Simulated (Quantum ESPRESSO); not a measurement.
Field gradients of Cs2KSbBr6 from PBE PAW (JTH datasets; density from pw.x of a modified build of Quantum ESPRESSO, gradients reconstructed from it by a script). The input of pw.x:

```
&CONTROL
  calculation = 'scf'
  prefix = 'x'
  pseudo_dir = './pseudo'
  outdir = './out'
  tprnfor = .true.
/
&SYSTEM
  ibrav = 0
  nat = 10
  ntyp = 4
  ecutwfc = 40
  ecutrho = 160
  occupations = 'fixed'
  nbnd = 46
/
&ELECTRONS
  conv_thr = 1e-11
/
ATOMIC_SPECIES
K 39.098 K.GGA_PBE-JTH.UPF
Cs 132.905 Cs.GGA_PBE-JTH.UPF
Sb 121.760 Sb.GGA_PBE-JTH.UPF
Br 79.904 Br.GGA_PBE-JTH.UPF
CELL_PARAMETERS angstrom
    0.000000000000     5.987785000000     5.987785000000
    5.987785000000     0.000000000000     5.987785000000
    5.987785000000     5.987785000000     0.000000000000
ATOMIC_POSITIONS crystal
K      0.500000000000     0.500000000000     0.500000000000
Cs     0.750000000000     0.750000000000     0.750000000000
Cs     0.250000000000     0.250000000000     0.250000000000
Sb    -0.000000000000    -0.000000000000    -0.000000000000
Br     0.764730000000     0.235270000000     0.235270000000
Br     0.235270000000     0.764730000000     0.764730000000
Br     0.235270000000     0.764730000000     0.235270000000
Br     0.764730000000     0.235270000000     0.764730000000
Br     0.235270000000     0.235270000000     0.764730000000
Br     0.764730000000     0.764730000000     0.235270000000
K_POINTS automatic
4 4 4 0 0 0
```
The cell comes from the Materials Project (a computed structure). It is Cs2KSbBr6 in Fm-3m; whether this form has been observed was not checked. Stability against distortions was not tested.

Vzz is the sum of three terms, each taken along its main axis: the smooth valence density, the ions (nucleus and frozen core) with the augmentation charges of all other spheres, and the all-electron minus smooth density in the atom's own sphere. The split hangs on the datasets.  Cores are frozen. Against all-electron runs on small test molecules, this scheme's |Vzz| missed by −5 % on Br.

```json
[
 {"site": "Br (atoms 5, 6, 7, 8, 9, 10)", "smooth valence density": "-0.086", "ions and other spheres": "0.147", "own sphere": "___", "Vzz (a.u.)": "___"}
]
```

Task: What belongs in the gaps?

Result: 
- Br (atoms 5, 6, 7, 8, 9, 10), own sphere: 2.269
- Br (atoms 5, 6, 7, 8, 9, 10), Vzz (a.u.): 2.330
